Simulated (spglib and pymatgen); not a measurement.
```cif
data_Cs2K6
_chemical_formula_sum 'K6 Cs2'
_space_group_name_H-M_alt 'P63/mmc'
_space_group_IT_number 194
_space_group_name_Hall '-P 6c 2c'
_cell_length_a 9.97032
_cell_length_b 9.97032
_cell_length_c 8.20425
_cell_angle_alpha 90.000
_cell_angle_beta 90.000
_cell_angle_gamma 120.000
loop_
_atom_site_label
_atom_site_type_symbol
_atom_site_symmetry_multiplicity
_atom_site_Wyckoff_symbol
_atom_site_fract_x
_atom_site_fract_y
_atom_site_fract_z
_atom_site_occupancy
K1 K 6 h 0.16088 0.32175 0.25000 1
Cs1 Cs 2 d 0.66667 0.33333 0.25000 1
```

### Question
Compute the powder pattern for Cu Kα radiation (λ = 1.54184 Å).

### Answer
Simulated powder pattern, Cu Kα, λ = 1.54184 Å (kinematic, ideal powder, no thermal factors, no anomalous dispersion; the 30 strongest lines at most, above 1 %, up to 2θ = 90°):

```tsv
2θ (°)	d (Å)	I/Imax (%)	hkl
10.24	8.635	9.1	(1 0 -1 0)
14.90	5.948	35	(1 0 -1 1)
17.79	4.985	15	(1 1 -2 0)
20.57	4.317	23	(2 0 -2 0)
21.66	4.102	27	(0002)
23.28	3.821	100	(2 0 -2 1)
27.33	3.264	4.1	(2 1 -3 0)
28.17	3.168	9.9	(1 1 -2 2)
29.46	3.032	11	(2 1 -3 1)
30.05	2.974	17	(2 0 -2 2)
34.40	2.607	4.7	(1 0 -1 3)
35.14	2.554	4.2	(2 1 -3 2)
36.03	2.493	20	(2 2 -4 0)
38.20	2.356	4.4	(3 0 -3 2)
38.99	2.310	24	(2 0 -2 3)
39.19	2.299	7.0	(3 1 -4 1)
42.43	2.130	25	(2 2 -4 2)
43.16	2.096	4.1	(2 1 -3 3)
43.34	2.088	17	(4 0 -4 1)
47.20	1.926	4.8	(3 2 -5 1)
47.60	1.910	4.3	(4 0 -4 2)
49.18	1.853	4.0	(2 0 -2 4)
54.13	1.694	8.6	(4 0 -4 3)
57.59	1.600	14	(4 2 -6 1)
58.26	1.584	9.1	(2 2 -4 4)
60.35	1.534	6.1	(2 0 -2 5)
66.75	1.401	8.7	(4 2 -6 3)
69.18	1.358	5.1	(6 0 -6 2)
81.18	1.185	4.8	(6 2 -8 1)
83.56	1.157	4.7	(4 2 -6 5)
```

The structure is the DFT-relaxed one (GGA, GGA+U or r2SCAN) of Materials Project entry mp-1185558. (spglib and pymatgen; tolerance 0.01 Å.)
